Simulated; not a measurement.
Breaking the Mg1–I3 bond in FIMg (SMILES [F][Mg][I]) (multiplicity 1 held, fragments rigid). Energies count from the point at 2.532 Å.
Geometry at that point (charge 0, multiplicity 1):
```xyz
3

Mg     0.000     0.000    -1.601
F      0.000     0.000    -3.351
I      0.000     0.000     0.932
```

R- and RO- levels are restricted; in cc, def2 and unpolarised 6-31G sets they are followed outwards from rest. U- levels take the lowest unrestricted solution at each point, which mixes spins at long bonds. Active spaces are followed from a long bond inwards. Curves can end on different states.

Correlated levels freeze the cores. Filled d and f shells under p-block atoms count as core.

Codes used: unnamed code (Gaussian basis) for Hartree–Fock, density functionals and correlated methods. Each number belongs to the level named beside it. In def2 rows elements past Kr take small-core potentials, without spin–orbit coupling.

Energies in kJ/mol.

```csv
R (Å),R-PBE/def2-TZVPPD,U-PBE/def2-TZVPPD,R-MP2/def2-TZVPPD,R-SCS-MP2/def2-TZVPPD,"FIC-MRCISD+Q on CASSCF(6,4)/def2-TZVPPD"
2.026,211,211,227,227,226
2.279,39,39,43,43,43
2.532,0,0,0,0,0
2.785,19,19,19,18,18
3.039,60,60,62,61,61
3.418,130,130,138,137,136
3.798,192,192,210,208,206
4.431,270,268,304,301,290
5.064,316,303,368,363,327
5.824,346,320,410,403,338
6.837,363,328,425,411,340
8.103,371,331,405,380,341
```

Doubts at one or more of the structures used: a restricted determinant that unrestricted orbitals would lower (R-PBE/def2-TZVPPD, R-MP2/def2-TZVPPD, R-SCS-MP2/def2-TZVPPD); a spin-contaminated determinant (U-PBE/def2-TZVPPD); active orbitals that take no part (FIC-MRCISD+Q on CASSCF(6,4)/def2-TZVPPD).

The program is a code for electronic structure.
